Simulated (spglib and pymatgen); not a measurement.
Space group P4/mmm (No. 123); a = b = 4.376 Å, c = 7.927 Å, α = β = γ = 90.00°

```tsv
atom	site	symmetry	x	y	z
La	1a	4/mmm	0.0000	0.0000	0.0000
Ga	4i	2mm.	0.0000	0.5000	0.3295
Ga	2h	4mm	0.5000	0.5000	0.1523
Pd	1b	4/mmm	0.0000	0.0000	0.5000
```

Problem. List the spots of the zero-order Laue zone for the beam along [210].

Solution. one of each Friedel pair, out to 0.91 1/Å (kinematic intensities, thin crystal, no double diffraction; above 0.5 % of the strongest):

| hkl | g (1/Å) | d (Å) | I (%) |
|---|---|---|---|
| 001 | 0.126 | 7.927 | 2.3 |
| 002 | 0.252 | 3.963 | 2.0 |
| 003 | 0.378 | 2.642 | 30 |
| 1 -2 0 | 0.511 | 1.957 | 5.2 |
| 1 -2 1 | 0.526 | 1.900 | 1.5 |
| 1 -2 -1 | 0.526 | 1.900 | 1.5 |
| 1 -2 2 | 0.570 | 1.755 | 36 |
| 1 -2 -2 | 0.570 | 1.755 | 36 |
| 005 | 0.631 | 1.585 | 6.6 |
| 1 -2 3 | 0.636 | 1.573 | 8.9 |
| 1 -2 -3 | 0.636 | 1.573 | 8.9 |
| 1 -2 4 | 0.718 | 1.392 | 33 |
| 1 -2 -4 | 0.718 | 1.392 | 33 |
| 006 | 0.757 | 1.321 | 100 |
| 1 -2 6 | 0.913 | 1.095 | 1.8 |
| 1 -2 -6 | 0.913 | 1.095 | 1.8 |

Structure: Materials Project mp-30919, relaxed with DFT. By spglib and pymatgen, symprec 0.01 Å.
